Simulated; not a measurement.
**AsSi58H60+ (central Si replaced) (charge 1, multiplicity 1)**

Level of theory: PBE-D3(BJ)/def2-SVP.

| Quantity | Value |
|---|---|
| HOMO | -8.12 eV |
| LUMO | -5.39 eV |
| HOMO–LUMO gap | 2.73 eV |
| total energy | -19049.3047 Ha |

```xyz
119

As    -0.0005     0.0007     0.0032
Si    -1.3984    -1.3975     1.4037
Si    -1.4005     1.3984    -1.3959
Si     1.3979    -1.3989    -1.3956
Si     1.3993     1.4002     1.4003
Si    -2.7366    -2.7351     0.0054
Si    -2.7381    -0.0015    -2.7327
Si    -2.7345     0.0028     2.7411
Si    -2.7373     2.7366     0.0033
Si    -0.0024    -2.7364    -2.7322
Si     0.0017    -2.7347     2.7409
Si    -0.0016     2.7353    -2.7341
Si     0.0001     2.7386     2.7373
Si     2.7348    -2.7370     0.0039
Si     2.7358    -0.0007    -2.7342
Si     2.7376     0.0010     2.7375
Si     2.7364     2.7364    -0.0008
Si    -4.0855    -1.3532    -1.3474
Si    -4.0842     1.3539     1.3580
Si    -1.3554    -4.0834    -1.3483
Si    -1.3545    -1.3529    -4.0814
Si    -1.3505     1.3557     4.0876
Si    -1.3537     4.0853     1.3545
Si     1.3511    -4.0846     1.3569
Si     1.3554    -1.3507     4.0869
Si     1.3519     1.3522    -4.0814
Si     1.3514     4.0841    -1.3522
Si     4.0841    -1.3537     1.3547
Si     4.0846     1.3517    -1.3519
Si    -5.4534     0.0049     0.0014
Si    -0.0009    -5.4529     0.0022
Si    -0.0028     0.0015    -5.4501
Si     0.0003    -0.0004     5.4561
Si     0.0017     5.4535     0.0038
Si     5.4527     0.0014     0.0042
Si    -4.0943    -4.0927     1.3938
Si    -4.0931    -1.3828     4.1011
Si    -4.0987     1.3841    -4.0900
Si    -4.0953     4.0954    -1.3844
Si    -1.3849    -4.0909     4.1023
Si    -1.3883     4.0908    -4.0953
Si     1.3845    -4.0976    -4.0888
Si     1.3883     4.0992     4.0928
Si     4.0944    -4.0954    -1.3823
Si     4.0925    -1.3890    -4.0934
Si     4.0968     1.3896     4.0940
Si     4.0961     4.0964     1.3840
Si    -5.4642    -2.8882     2.8986
Si    -5.4671     2.8946    -2.8911
Si    -2.8900    -5.4619     2.8998
Si    -2.8933    -2.8905     5.4715
Si    -2.8955     2.8872    -5.4628
Si    -2.8922     5.4629    -2.8926
Si     2.8948    -5.4664    -2.8897
Si     2.8919    -2.8989    -5.4614
Si     2.8940     2.8965     5.4633
Si     2.8966     5.4681     2.8915
Si     5.4636    -2.8926    -2.8885
Si     5.4667     2.8975     2.8930
H     -4.9272    -2.2413    -2.2330
H     -4.9250     2.2417     2.2449
H     -2.2433    -4.9237    -2.2356
H     -2.2406    -2.2413    -4.9223
H     -2.2371     2.2432     4.9289
H     -2.2398     4.9269     2.2424
H      2.2384    -4.9266     2.2430
H      2.2440    -2.2370     4.9277
H      2.2396     2.2396    -4.9219
H      2.2377     4.9249    -2.2406
H      4.9243    -2.2400     2.2435
H      4.9253     2.2379    -2.2406
H     -6.3288     0.8679    -0.8611
H     -6.3464    -0.8493     0.8544
H      0.8605    -6.3311    -0.8593
H     -0.8555    -6.3431     0.8578
H      0.8556    -0.8566    -6.3341
H     -0.8610     0.8597    -6.3344
H      0.8569     0.8548     6.3449
H     -0.8609    -0.8613     6.3350
H      0.8636     6.3321     0.8638
H     -0.8532     6.3439    -0.8510
H      6.3292     0.8636     0.8665
H      6.3436    -0.8531    -0.8509
H     -4.9421    -4.9402     0.4753
H     -4.9405    -0.4620     4.9466
H     -4.9478     0.4640    -4.9350
H     -4.9406     4.9441    -0.4647
H     -0.4649    -4.9377     4.9493
H     -0.4691     4.9372    -4.9435
H      0.4646    -4.9452    -4.9350
H      0.4693     4.9470     4.9400
H      4.9427    -4.9411    -0.4624
H      4.9390    -0.4701    -4.9420
H      4.9440     0.4707     4.9417
H      4.9425     4.9422     0.4627
H     -6.6605    -2.2471     2.2573
H     -5.9554    -3.8972     3.9084
H     -5.9480     3.9062    -3.9035
H     -6.6694     2.2606    -2.2542
H     -2.2480    -6.6579     2.2588
H     -3.8988    -5.9520     3.9101
H     -2.2563    -2.2530     6.6723
H     -3.9050    -3.9019     5.9540
H     -2.2547     2.2454    -6.6594
H     -3.9054     3.8983    -5.9506
H     -2.2503     6.6607    -2.2545
H     -3.9034     5.9515    -3.9016
H      3.9057    -5.9490    -3.9017
H      2.2594    -6.6683    -2.2533
H      3.9024    -3.9096    -5.9469
H      2.2545    -2.2635    -6.6626
H      3.9040     3.9062     5.9529
H      2.2535     2.2562     6.6606
H      3.9083     5.9518     3.9021
H      2.2588     6.6687     2.2555
H      6.6588    -2.2483    -2.2477
H      5.9544    -3.9034    -3.8970
H      5.9484     3.9098     3.9043
H      6.6689     2.2606     2.2584
```
Charge +1, spin multiplicity 1.
